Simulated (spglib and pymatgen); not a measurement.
Eu$_{2}$InPd$_{2}$: one structure

This cell was written in a non-standard basis with a shifted origin.

```
Eu2InPd2
1.0
    1.14950     5.50808    -1.72159
    8.03250    -1.90543    -0.73299
    5.43986    -5.68421    -4.49811
Eu In Pd
4 2 4
Cartesian
 10.71032  -3.78313  -5.36960
  7.02853  -1.22779  -5.50402
 10.46558  -0.21914  -4.18618
  5.63428  -3.17187  -2.59901
  3.27268  -0.98112  -1.29505
  7.63206  -0.28968  -2.17544
  7.55678  -4.33106  -4.84952
  5.08608  -0.16422  -3.22363
 12.40803  -1.28270  -6.46657
  8.78782  -2.62395  -3.11909
```

Problem. Find the space group, the conventional cell and the occupied Wyckoff positions.

Solution. Monoclinic, point group 2/m, Pearson symbol mS20; the primitive cell holds 10 atoms. Sites, in one of the equivalent choices of origin:

Space group C2/c (No. 15); a = 10.300 Å, b = 5.884 Å, c = 8.288 Å, α = γ = 90.00°, β = 104.75°

| atom | site | symmetry | x | y | z |
|---|---|---|---|---|---|
| Eu | 8f | 1 | 0.1476 | 0.3545 | 0.1476 |
| In | 4e | 2 | 0.0000 | 0.1492 | 0.7500 |
| Pd | 8f | 1 | 0.1352 | 0.1368 | 0.5028 |

The structure is the DFT-relaxed one (GGA, GGA+U or r2SCAN) of Materials Project entry mp-1095160. Worked out with spglib and pymatgen to 0.01 Å.
